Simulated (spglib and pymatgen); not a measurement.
Film: MnCoSi, Pnma (No. 62), a = 5.7279 Å, b = 3.6604 Å, c = 6.8681 Å, α = β = γ = 90.00°.

Substrate: SrTiO3, Pm-3m (No. 221), a = b = c = 3.9127 Å, α = β = γ = 90.00°; face (111).

How well do low-index faces of MnCoSi match SrTiO3 (111)? Give a small common cell within about 3 % in length and 1 % in angle.

This is not unique; one that fits is lattice matching after Zur and McGill, cells up to 250 Å², about 3 % in length and 1 % in angle, strain as put on the film; geometry alone, chemistry at the interface ignored.

| film face | film meshes | substrate meshes | area (Å²) | side 1 (Å) | side 2 (Å) | angle (°) | strain 1 (%) | strain 2 (%) |
|---|---|---|---|---|---|---|---|---|
| (100) | 9 | 9 | 238.6 | 14.64 | 16.60 | 79.1 | +3.0 | +2.6 |
| (010) | none | – | – | – | – | – | – | – |
| (001) | none | – | – | – | – | – | – | – |
| (110) | none | – | – | – | – | – | – | – |

SrTiO3: Coordinates from mp-5229 of the Materials Project (computed, not measured).

Structure: Materials Project mp-19809, relaxed with DFT. (spglib and pymatgen; tolerance 0.01 Å.)
